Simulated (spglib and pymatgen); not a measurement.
Space group R3, hexagonal axes (No. 146); a = b = 6.5714 Å, c = 7.8565 Å, α = β = 90.00°, γ = 120.00°

| atom | site | symmetry | x | y | z |
|---|---|---|---|---|---|
| Ga | 9b | 1 | 0.2916 | 0.3980 | 0.0511 |
| Si | 3a | 3. | 0.0000 | 0.0000 | 0.8415 |
| Ni | 3a | 3. | 0.0000 | 0.0000 | 0.1345 |
| Ni | 9b | 1 | 0.0696 | 0.4330 | 0.2903 |

Task: What layers does a cut along (110) meet, and what is the surface unit cell?

Result: Surface mesh 4.610 Å × 6.467 Å, angle 91.3°, area 29.81 Å². The stacking repeats (up to a lateral shift) every 3.286 Å. Layers (atoms within 0.1 Å grouped), per mesh:

| layer | height (Å) | atoms | gap to next (Å) |
|---|---|---|---|
| 1 | 0.00 | Ni | 0.30 |
| 2 | 0.30 | Ni | 0.67 |
| 3 | 0.97 | Ga Ni | 0.63 |
| 4 | 1.60 | Ga | 0.41 |
| 5 | 2.01 | Ga | 0.61 |
| 6 | 2.62 | Ni Si | 0.67 |

Structure: Materials Project mp-1224819, relaxed with DFT. (spglib and pymatgen; tolerance 0.01 Å.)
